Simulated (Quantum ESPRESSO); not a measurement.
Cs2NaSbBr6, space group Fm-3m (No. 225):

```
CELL_PARAMETERS angstrom
      0.00000     5.77670     5.77670
      5.77670     0.00000     5.77670
      5.77670     5.77670     0.00000
ATOMIC_POSITIONS crystal
  Cs 0.75000 0.75000 0.75000
  Cs 0.25000 0.25000 0.25000
  Na 0.50000 0.50000 0.50000
  Sb 0.00000 0.00000 0.00000
  Br 0.75579 0.24421 0.24421
  Br 0.24421 0.75579 0.75579
  Br 0.24421 0.75579 0.24421
  Br 0.75579 0.24421 0.75579
  Br 0.24421 0.24421 0.75579
  Br 0.75579 0.75579 0.24421
```
The geometry is a computed Materials Project entry, not a measured one. It is Cs2NaSbBr6 in Fm-3m; whether this form has been observed was not checked. Stability against distortions was not tested.

```tsv
site	Wyckoff letter	site symmetry
Cs	c	-43m
Na	b	m-3m
Sb	a	m-3m
Br	e	4mm
```

Cores are frozen. Against all-electron runs on small test molecules, this scheme's |Vzz| missed by −5 % on Br.

### Question
Where does symmetry force the field gradient to vanish or to be axial, and what does the PAW reconstruction of the field gradient on a scalar-relativistic PBE ground state (a modified build of Quantum ESPRESSO, JTH datasets) give?

### Answer
```
site                                by symmetry  Vzz (a.u.)   η_Q
----  -----------------------------------------  ----------  ----
Cs                        vanishes (cubic site)           0     –
Na                        vanishes (cubic site)           0     –
Sb                        vanishes (cubic site)           0     –
Br    axial, η = 0 (an axis of order 3 or more)       2.543  0.00
```
